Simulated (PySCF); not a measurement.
CH₅AlAsFO.

```xyz
10

Al    -0.1817     0.5696    -0.3861
As     0.5497    -0.8007     1.4645
H     -0.5803    -1.7934     1.1810
H     -0.3112     0.0154     2.4319
F     -0.2700     2.2298    -0.2315
O     -0.5123    -0.1413    -1.8789
C     -0.8926     0.1801    -3.1867
H     -0.1360    -0.1803    -3.9063
H     -1.8507    -0.3077    -3.4405
H     -1.0148     1.2683    -3.3394
```
Charge 0, spin multiplicity 1.

The structure is a stationary point at B3LYP-D3(BJ)/def2-SVP. The structure was generated by enumeration; whether it is a known compound was not checked. One conformer was computed; it need not be the lowest.

Method: PySCF with HF/pcSseg-1. Non-relativistic, no solvent.

**Question.** Give the absolute GIAO shielding of each atom: isotropic value and principal components (ppm). (The exact figures need the calculation; the answer reports its results.)

**Answer.** 
| atom | σ(iso) | σ11 | σ22 | σ33 | span |
|---|---|---|---|---|---|
| Al1 | 474.0 | 422.4 | 423.7 | 576.1 | 153.7 |
| As2 | 2184.8 | 1992.9 | 2136.0 | 2425.4 | 432.5 |
| H3 | 30.4 | 22.8 | 24.9 | 43.4 | 20.7 |
| H4 | 30.4 | 23.1 | 24.5 | 43.8 | 20.7 |
| F5 | 360.5 | 280.4 | 355.1 | 446.1 | 165.6 |
| O6 | 328.6 | 277.9 | 346.6 | 361.3 | 83.4 |
| C7 | 141.1 | 115.1 | 120.7 | 187.4 | 72.3 |
| H8 | 28.0 | 23.4 | 25.6 | 35.0 | 11.6 |
| H9 | 28.0 | 23.4 | 25.6 | 35.0 | 11.6 |
| H10 | 27.9 | 23.2 | 26.2 | 34.4 | 11.2 |
